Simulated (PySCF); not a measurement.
Gas-phase reaction: 2 GeHCl3 + GeHCl = 2 GeCl3 + GeH3Cl

Method: PySCF energies (xtb for GFN2) plus ideal-gas RRHO corrections (1 bar). † marks an energy on the PBE0/def2-TZVP geometry and frequencies; other levels use their own. MP2 and CCSD(T) freeze the core. 6-31G* has spherical d functions here. Open shells (unrestricted): GeCl3 (multiplicity 2); the rest are closed-shell singlets. GFN2 has no spin-polarisation term. Ge: all electrons, no relativistic terms. GeHCl, GeCl3: computed as isolated molecules; such fragments, hydroxides, amides, oligomers or adducts are transient or little studied in the gas. MP2 isn't extrapolated to the basis-set limit; its ΔH°(298 K) is 122.7 kJ in def2-SVP and 125.4 kJ in def2-TZVPP. CCSD(T) isn't extrapolated to the basis-set limit. The harmonic model lacks anharmonicity and excited electronic states, which grow with temperature; levels with a mode under 35 cm⁻¹ are left out.

```tsv
level	ΔE electronic, kJ	ΔH°(298 K), kJ	ΔS°(298 K), J/K	ΔG°(1800 K), kJ
CCSD(T)/def2-SVP†	127	129	13	107
GFN2-xTB	96	104	19	75
HF/6-31G*	78	80	10	62
M06-2X/def2-TZVP†	103	105	13	83
MP2/def2-SVP†	121	123	13	102
r2SCAN/def2-TZVP†	84	86	13	65
LDA/def2-TZVP†	100	102	13	81
```
ΔH° is lowest at HF/6-31G* and highest at CCSD(T)/def2-SVP†. No reference value is set beside these.
